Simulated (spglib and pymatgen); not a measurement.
Space group Ima2 (No. 46); a = 7.138 Å, b = 11.377 Å, c = 6.622 Å, α = β = γ = 90.00°

| atom | site | symmetry | x | y | z |
|---|---|---|---|---|---|
| Ti | 4b | m.. | 0.2500 | 0.7278 | 0.4849 |
| Ti | 4b | m.. | 0.7500 | 0.0009 | 0.3348 |
| Ti | 4b | m.. | 0.2500 | 0.3066 | 0.4510 |
| Ge | 4b | m.. | 0.2500 | 0.5365 | 0.2494 |
| Ge | 8c | 1 | 0.0061 | 0.1680 | 0.2526 |
| Rh | 4a | ..2 | 0.0000 | 0.0000 | 0.0120 |
| Rh | 8c | 1 | 0.0436 | 0.3737 | 0.1211 |

### Question
Describe the stacking of atomic layers parallel to (010) and the surface mesh of an ideal cut.

### Answer
Surface mesh 6.622 Å × 7.138 Å, angle 90.0°, area 47.27 Å². The stacking repeats (up to a lateral shift) every 5.688 Å. Layers (atoms within 0.1 Å grouped), per mesh:

```csv
layer,height (Å),atoms,gap to next (Å)
1,0.00,Ge,0.42
2,0.42,Ti2 Rh2,0.42
3,0.83,Ge,1.02
4,1.85,Rh2,0.47
5,2.33,Ge2,0.29
6,2.62,Ti,0.39
7,3.01,Ti,0.51
8,3.51,Ti,0.39
9,3.90,Ti,0.29
10,4.19,Ge2,0.47
11,4.67,Rh2,1.02
```

Coordinates from mp-1208205 of the Materials Project (computed, not measured). By spglib and pymatgen, symprec 0.01 Å.
